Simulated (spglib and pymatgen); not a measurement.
Total pair distribution g(r) of the ideal crystal, all pairs weighted alike, broadened by a Gaussian of σ = 0.08 Å:

```
r (Å) | g(r)
      2.8 |  0.00
      2.9 |  0.03
      3.0 | #### 0.89
      3.1 | ####################### 5.49
      3.2 | ############################## 7.11
      3.3 | ######## 1.93
      3.4 | # 0.13
      3.5 | ### 0.63
      3.6 | ############## 3.37
      3.7 | ################ 3.79
      3.8 | #### 0.90
      3.9 |  0.04
      4.0 |  0.00
      4.1 |  0.00
      4.2 |  0.00
      4.3 |  0.00
      4.4 |  0.00
      4.5 |  0.00
      4.6 |  0.00
      4.7 |  0.00
      4.8 |  0.00
      4.9 |  0.01
      5.0 | ## 0.40
      5.1 | ############ 2.81
      5.2 | ################## 4.15
      5.3 | ##### 1.29
      5.4 |  0.08
      5.5 |  0.00
      5.6 |  0.00
      5.7 |  0.00
      5.8 |  0.02
      5.9 | ### 0.68
      6.0 | ################## 4.37
```

Task: Which structure gives this pair distribution?
A. NaHg3, Fm-3m (No. 225), a = b = c = 7.3222 Å, α = β = γ = 90.00°
B. Na3Bi, Fm-3m (No. 225), a = b = c = 7.5905 Å, α = β = γ = 90.00°
C. Na3Hg, P6₃/mmc (No. 194), a = b = 6.9287 Å, c = 5.4426 Å, α = β = 90.00°, γ = 120.00°
D. KHg3, I4/mmm (No. 139), a = b = 5.0995 Å, c = 9.1413 Å, α = β = γ = 90.00°

Result: A, NaHg3, Fm-3m (No. 225), a = b = c = 7.3222 Å, α = β = γ = 90.00°

Other candidates: KHg3, DFT-relaxed, Materials Project mp-1185042; Na3Bi, DFT-relaxed, Materials Project mp-977189; Na3Hg, DFT-relaxed, Materials Project mp-1186058.

Coordinates from mp-1186142 of the Materials Project (computed, not measured). (spglib and pymatgen; tolerance 0.01 Å.)
